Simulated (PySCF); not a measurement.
Constitutional and geometric isomers with formula C2H5B. Gas-phase values, no solvent. One relaxed conformer stands for each flexible species; it need not be the lowest. Strings in code marks are SMILES.

These are PySCF with PBE-D3(BJ)/def2-TZVP // PBE0-D4/def2-TZVP values and carry that method's errors. All candidates: neutral, multiplicity 1. Excitations are Tamm–Dancoff values on a coarser integration grid. The basis has no diffuse functions, so Rydberg states are missing or too high.

The T1 excitation (TDA) is 2.41 eV and the brightest of the four lowest singlets (TDA) comes out as 6.67 eV. The HOMO–LUMO gap is 2.85 eV.

### Question
Which member has these values?
(A) `BC=C`
(B) `[H]/B=C/C`
(C) `C=BC`

### Answer
B, `[H]/B=C/C`. The others give `BC=C`: 3.61 eV, 6.14 eV, 4.39 eV; `C=BC`: 3.00 eV, 6.86 eV, 3.40 eV
